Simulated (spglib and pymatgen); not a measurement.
# LaCoSi2 in Cmcm

```cif
data_Co4La4Si8
_chemical_formula_sum 'La4 Co4 Si8'
_space_group_name_H-M_alt 'Cmcm'
_space_group_IT_number 63
_space_group_name_Hall '-C 2c 2'
_cell_length_a 4.23153
_cell_length_b 16.55498
_cell_length_c 4.08408
_cell_angle_alpha 90.000
_cell_angle_beta 90.000
_cell_angle_gamma 90.000
loop_
_atom_site_label
_atom_site_type_symbol
_atom_site_symmetry_multiplicity
_atom_site_Wyckoff_symbol
_atom_site_fract_x
_atom_site_fract_y
_atom_site_fract_z
_atom_site_occupancy
La1 La 4 c 0.00000 0.60858 0.25000 1
Co1 Co 4 c 0.00000 0.18156 0.75000 1
Si1 Si 4 c 0.00000 0.04371 0.75000 1
Si2 Si 4 c 0.00000 0.24957 0.25000 1
```

Question: How many optical modes are there at Γ, of which symmetry, and which show in IR and Raman spectra?

Answer: Point group mmm, 8 atoms in the primitive cell, 24 modes. Γ = 4Ag + 4B1g + 4B3g + 4B1u + 4B2u + 4B3u. Acoustic: B1u + B2u + B3u. IR active: 3B1u + 3B2u + 3B3u. Raman active: 4Ag + 4B1g + 4B3g. Silent: none. (Labels as in phonopy's character tables, standard setting.)

Structure: Materials Project mp-1206651, relaxed with DFT. By spglib and pymatgen, symprec 0.01 Å.
